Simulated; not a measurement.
**Quick settings and what they miss: K2NaInBr6 (P1, 10 atoms in the cell)**

Self-consistent single point.

```yaml
crystal:
  lattice:
    - [0.00000, 5.59739, 5.59739]
    - [5.59739, 0.00000, 5.59739]
    - [5.59739, 5.59739, 0.00000]
  atoms:
    - { symbol: K, position: [0.75608, 0.74823, 0.74793] }
    - { symbol: K, position: [0.25258, 0.25419, 0.24740] }
    - { symbol: Na, position: [0.49508, 0.49967, 0.50154] }
    - { symbol: In, position: [0.99956, 0.00265, 0.99721] }
    - { symbol: Br, position: [0.75835, 0.24087, 0.24350] }
    - { symbol: Br, position: [0.24187, 0.75615, 0.75705] }
    - { symbol: Br, position: [0.24026, 0.75775, 0.24267] }
    - { symbol: Br, position: [0.75609, 0.24445, 0.76101] }
    - { symbol: Br, position: [0.24176, 0.23601, 0.75792] }
    - { symbol: Br, position: [0.75837, 0.76004, 0.24376] }
```

Method of the run: PBEsol, default PAW files made with PBE (plane waves).

Base settings: basis.ecutwfc = 30.9 Ry; kpoints.mp_grid.grid = 2 2 2; hamiltonian.xc = pbesol; hamiltonian.pseudopotentials = {kind: paw} (the program's default PAW files); scf.occupations.method = gaussian; scf.occupations.width = 0.0015 Ry.

Tight run (finer mesh or higher cutoff; not a proven limit): basis.ecutwfc: 30.9 Ry → 43.4 Ry; kpoints.mp_grid.grid: 2 2 2 → 3 3 3; scf.convergence.dr2_threshold: default (1e-07 eV) → 1e-09 eV. It gave top of the valence band (on the code's own zero) 1.48 eV; gap on the k-point mesh 1.71 eV; pressure -1.23 GPa; largest force (vector length) 0.276 eV/Å.

Quick runs, as changes from the base:
- A: the base itself
- B: basis.ecutwfc: 30.9 Ry → 15.4 Ry; scf.occupations.method: gaussian → methfessel_paxton; scf.occupations.width: 0.0015 Ry → 0.01 Ry; scf.convergence.dr2_threshold: default (1e-07 eV) → 0.001 eV

Gaps are read on each run's own mesh, which may miss the band edges.

The count of work is k-points × plane waves × bands × iterations; it is no time. 

Pressures in the table are the program's without its Pulay estimate, at a fixed set of plane waves; the tight run's value above holds the estimate.

The starting cell comes from a database of computed structures (which also holds hypothetical and non-ambient phases and stackings), without a prior relaxation at this level. Its atoms were displaced at random from the sites of space group no. 225.

| run | energy less tight (meV/atom) | pressure less tight (GPa) | largest miss in a force vector (eV/Å) | gap on the mesh less tight (eV) | count of work / tight |
|---|---|---|---|---|---|
| A | 7.1 | 0.07 | 0.017 | -0.009 | 0.30 |
| B | 1301.0 | -30.13 | 0.017 | -0.047 | 0.075 |

Among the runs at the tight run's level, the energy misses run from 7.1 to 1301.0 meV/atom.

Left out of this page: 4 runs of the series outside the window shown, repeating another row's setting, or not comparable.

Keys are those of the program.
